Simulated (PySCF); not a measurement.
Gas-phase reaction: Ge₂H₆ + 2 Cl₂ → 2 GeH₂Cl₂ + 2 H

Energies from PySCF, thermal terms from the rigid-rotor harmonic-oscillator model, ideal gas at 1 bar. † marks an energy on the PBE0/def2-TZVP geometry and frequencies; other levels use their own. MP2 freezes the core. 6-31G* has spherical d functions here. Open shells (unrestricted): H (multiplicity 2); the rest are closed-shell singlets. B3LYP is the form with VWN-RPA correlation. Ge: all electrons, no relativistic terms. MP2 isn't extrapolated to the basis-set limit.

```csv
level,"ΔH°(298 K), kJ"
B3LYP/6-31G*,…
BLYP/def2-TZVP†,…
HF/6-31G*,-317
MP2/def2-TZVPP†,…
PBE0/def2-QZVP†,-146
PBE0/def2-SVP†,-189
PBE0/def2-TZVP,…
r2SCAN/def2-TZVP†,-161
ωB97M-V/def2-TZVP†,-149
```

Question: Some entries are withheld; supply them.

Answer: 
- B3LYP/6-31G*, ΔH°(298 K), kJ: -142
- BLYP/def2-TZVP†, ΔH°(298 K), kJ: -99
- MP2/def2-TZVPP†, ΔH°(298 K), kJ: -212
- PBE0/def2-TZVP, ΔH°(298 K), kJ: -153
